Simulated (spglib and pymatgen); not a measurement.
Space group P6₃/mmc (No. 194); a = b = 3.9092 Å, c = 5.3035 Å, α = β = 90.00°, γ = 120.00°

```json
[
 {"atom": "Co", "site": "2a", "symmetry": "-3m.", "x": "0.0000", "y": "0.0000", "z": "0.0000"},
 {"atom": "Te", "site": "2c", "symmetry": "-6m2", "x": "0.3333", "y": "0.6667", "z": "0.2500"}
]
```

**Question.** Generate every atomic position in the conventional cell.

**Answer.** 4 atoms, in fractional coordinates:

```tsv
atom	x	y	z
Co	0.0000	0.0000	0.0000
Co	0.0000	0.0000	0.5000
Te	0.3333	0.6667	0.2500
Te	0.6667	0.3333	0.7500
```

The structure is the DFT-relaxed one (GGA, GGA+U or r2SCAN) of Materials Project entry mp-788. By spglib and pymatgen, symprec 0.01 Å.
